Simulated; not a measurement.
System: sum formula GeHBrF, charge -1, multiplicity 1. It need not be the lowest isomer of its formula. Whether it binds its extra electron was not tested at this geometry. 
Structure (B3LYP-D3(BJ)/def2-TZVP minimum search):
SMILES: [GeH-]([Br])[F]
```xyz
4

Ge    -1.0762    -0.3339     0.2825
F     -1.6531     1.3640    -0.1172
Br     1.4472    -0.0199    -0.1931
H     -1.3332    -0.8978    -1.2273
```
Charge -1, spin multiplicity 1.

Parts of the frozen-core correlation energy in STO-3G (hartree). Frozen orbitals: 29; correlated occupied orbitals by spin: 10 and 10; virtual: 3 and 3. No spin-orbit coupling. No relativistic terms.

```json
[
 {"term": "reference (HF)", "value": "-4694.95543"},
 {"term": "MP2 opposite-spin", "value": "…"},
 {"term": "MP2 same-spin", "value": "…"},
 {"term": "CCSD correlation", "value": "…"},
 {"term": "(T)", "value": "-0.00214"},
 {"term": "FCI minus CCSD(T)", "value": "-0.00057"},
 {"term": "T1 diagnostic", "value": "0.012"},
 {"term": "largest doubles amplitude", "value": "0.072"}
]
```

Problem. Complete the blanks.

Solution. 
- MP2 opposite-spin, value: -0.04350
- MP2 same-spin, value: -0.00388
- CCSD correlation, value: -0.06461
